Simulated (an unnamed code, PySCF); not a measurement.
Molecule: C₂HN₂, charge 1, multiplicity 1. It need not be the lowest isomer of its formula. 
Geometry from a B3LYP-D3(BJ)/def2-TZVP (unnamed code) optimisation:
```xyz
5

N      0.0000     0.0000    -1.7202
C      0.0000     0.0000    -0.5819
C      0.0000     0.0000     0.7831
N      0.0000     0.0000     1.9386
H      0.0000     0.0000    -2.7359
```
Charge +1, spin multiplicity 1.

Total electronic energies in hartree. Correlated levels leave the core frozen unless marked. No spin-orbit coupling. No relativistic terms. CBS(X,Y): correlation extrapolated as X^-3; Hartree-Fock from the larger set.

The Hartree-Fock reference is unstable (checked in the largest basis), which strains HF and MP2. 

| level | program | energy (Eh) |
|---|---|---|
| HF/def2-TZVPD | PySCF | -184.91531 |
| HF/cc-pVQZ | unnamed code | -184.92110 |
| RI-HF/cc-pVTZ | unnamed code | -184.90919 |
| PBE0/def2-SVP | unnamed code | -185.55572 |
| PBE0-D4/def2-TZVP | unnamed code + dftd4 | -185.76553 |
| PBE0/def2-TZVPD | unnamed code | -185.76411 |
| PBE0/def2-QZVPP | unnamed code | -185.77357 |
| MN15-D3(BJ)/def2-TZVPD | PySCF + dftd3 | -185.76922 |
| B2GP-PLYP/def2-TZVPD | unnamed code | -185.81255 |
| B2PLYP-D3(BJ)/def2-TZVPD | unnamed code + dftd3 | -185.85578 |
| B2PLYP/def2-TZVPD | unnamed code | -185.85358 |
| MP2/6-31G | unnamed code | -185.17461 |
| CCSD/6-31G | unnamed code | -185.17267 |
| CCSD(T)/cc-pwCVTZ | unnamed code | -185.62549 |
| CCSD(T)/CBS(cc-pVTZ,cc-pVQZ) | unnamed code | -185.6896 |

Totals of different functionals don't rank their quality; only differences between species are comparable.
